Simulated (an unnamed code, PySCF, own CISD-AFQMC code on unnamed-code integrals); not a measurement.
C3H2, SMILES `[C]=C=C` (lower singlet) (charge 0, multiplicity 1). This singlet lies 1.26 eV below the relaxed triplet at the level B3LYP-D3(BJ)/def2-TZVP (PySCF).

Cartesian coordinates (Å):
```xyz
5

C      2.0252    -0.0050     0.7261
C      0.7583    -0.0033     0.5417
C     -0.5481    -0.0015     0.3509
H     -1.0937     0.9160     0.1465
H     -1.1318    -0.9175     0.3904
```
Charge 0, multiplicity 1.

Frozen-core correlation energies in cc-pVDZ at a geometry from B3LYP-D3(BJ)/def2-TZVP, on an HF energy of -114.60354 Ha (<S^2> = 0.00, restricted and unstable towards unrestricted orbitals). Wave-function levels are from the unnamed code, the walk from an own CISD-AFQMC code on the unnamed code integrals (time step 0.005/Ha, trial state from CCSD amplitudes, largest double 0.13).

```json
[
 {"level": "MP2", "correlation energy (mHa)": "-352.3"},
 {"level": "CCSD", "correlation energy (mHa)": "-385.3"},
 {"level": "CCSD(T)", "correlation energy (mHa)": "-403.7"},
 {"level": "CCSDT(Q)", "correlation energy (mHa)": "-406.3"}
]
```

**Question.** What correlation energy does phaseless AFQMC give, and where does it lie among these levels?

**Answer.** -405.2 ± 0.4 mHa (one standard error). AFQMC minus each level: MP2 -52.9 mHa, CCSD -19.9 mHa, CCSD(T) -1.5 mHa, CCSDT(Q) +1.2 mHa.
